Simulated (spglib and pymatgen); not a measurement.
# Sr2Bi2Se3O2 in C2/m

Space group C2/m (No. 12); a = 13.764 Å, b = 4.136 Å, c = 9.723 Å, α = 90.00°, β = 123.81°, γ = 90.00°

```json
[
 {"atom": "Sr", "site": "4i", "symmetry": "m", "x": "0.3928", "y": "0.5000", "z": "0.1039"},
 {"atom": "Bi", "site": "4i", "symmetry": "m", "x": "0.3094", "y": "0.0000", "z": "0.3629"},
 {"atom": "Se", "site": "2c", "symmetry": "2/m", "x": "0.5000", "y": "0.5000", "z": "0.5000"},
 {"atom": "Se", "site": "4i", "symmetry": "m", "x": "0.1296", "y": "0.5000", "z": "0.2169"},
 {"atom": "O", "site": "4i", "symmetry": "m", "x": "0.3127", "y": "0.0000", "z": "0.1464"}
]
```

**Question.** How many optical modes are there at Γ, of which symmetry, and which show in IR and Raman spectra?

**Answer.** Point group 2/m, 9 atoms in the primitive cell, 27 modes. Γ = 8Ag + 4Bg + 5Au + 10Bu. Acoustic: Au + 2Bu. IR active: 4Au + 8Bu. Raman active: 8Ag + 4Bg. Silent: none. (Labels as in phonopy's character tables, standard setting.)

The structure is the DFT-relaxed one (GGA, GGA+U or r2SCAN) of Materials Project entry mp-1986938. Analysis: spglib and pymatgen, 0.01 Å.
